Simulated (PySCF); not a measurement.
A structure optimised at PBE0-D3(BJ)/def2-SVP, used in a PySCF frequency run:

```
B
O 1 1.3682
C 2 1.4487 1 96.35
H 3 1.1025 2 111.72 1 -118.24
H 3 1.1025 4 109.85 2 124.56
C 1 1.5327 2 130.21 3 180.00
C 6 1.3437 1 118.83 2 180.00
H 7 1.0955 6 122.69 1 180.00
H 7 1.0959 8 116.46 6 180.00
H 6 1.0964 7 119.46 8 0.00
C 3 1.5462 4 115.83 5 133.57
O 11 1.1968 3 132.42 4 -65.40
```
Charge 0, spin multiplicity 1.

### Question
Write its SMILES, formula and point group.

### Answer
C=CB1OCC1=O, C₄H₅BO₂, Cs

### Question
What are its rotational constants (standard atomic weights)?

### Answer
4.3943, 2.2005, 1.4803 GHz
